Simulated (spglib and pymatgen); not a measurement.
```cif
data_H12B12O24
_chemical_formula_sum 'B12 H12 O24'
_space_group_name_H-M_alt 'P21/c'
_space_group_IT_number 14
_space_group_name_Hall '-P 2ybc'
_cell_length_a 6.70191
_cell_length_b 8.89814
_cell_length_c 7.00175
_cell_angle_alpha 90.000
_cell_angle_beta 93.756
_cell_angle_gamma 90.000
loop_
_space_group_symop_operation_xyz
  'x, y, z'
  '-x, -y, -z'
  '-x, y+1/2, -z+1/2'
  'x, -y+1/2, z+1/2'
loop_
_atom_site_label
_atom_site_type_symbol
_atom_site_symmetry_multiplicity
_atom_site_Wyckoff_symbol
_atom_site_fract_x
_atom_site_fract_y
_atom_site_fract_z
_atom_site_occupancy
B1 B 4 e 0.52661 0.21370 0.24150 1
B2 B 4 e 0.83557 0.16306 0.10095 1
B3 B 4 e 0.33008 0.45816 0.23204 1
H1 H 4 e 0.12928 0.36174 0.01180 1
H2 H 4 e 0.07232 0.36988 0.45445 1
H3 H 4 e 0.32032 0.04845 0.42484 1
O1 O 4 e 0.38402 0.30952 0.29291 1
O2 O 4 e 0.50613 0.06364 0.28478 1
O3 O 4 e 0.69123 0.26313 0.14994 1
O4 O 4 e 0.81980 0.01406 0.14434 1
O5 O 4 e 0.99209 0.21408 0.00311 1
O6 O 4 e 0.22389 0.44905 0.02845 1
```

### Question
Do the factor-group analysis of the Γ-point phonons.

### Answer
Point group 2/m, 48 atoms in the primitive cell, 144 modes. Γ = 36Ag + 36Bg + 36Au + 36Bu. Acoustic: Au + 2Bu. IR active: 35Au + 34Bu. Raman active: 36Ag + 36Bg. Silent: none. (Labels as in phonopy's character tables, standard setting.)

### Question
Which tensor components does the point group allow?

### Answer
```
Property                                                                                                     Value
------------------------  ----------------------------------------------------------------------------------------
Point group                                                                                                    2/m
Centre of inversion                                                                                            yes
Chiral (Sohncke) group                                                                                          no
Spontaneous polarisation                                                                                 forbidden
Dielectric tensor                                                       4 independent; non-zero ε11, ε22, ε33, ε13
Piezoelectric tensor                                                                                      all zero
Elastic tensor            13 independent; non-zero C11, C12, C13, C15, C22, C23, C25, C33, C35, C44, C46, C55, C66
```

(Cartesian frame: b along y, a along x; Voigt indices.)

Structure: Materials Project mp-1198592, relaxed with DFT. Analysis: spglib and pymatgen, 0.01 Å.
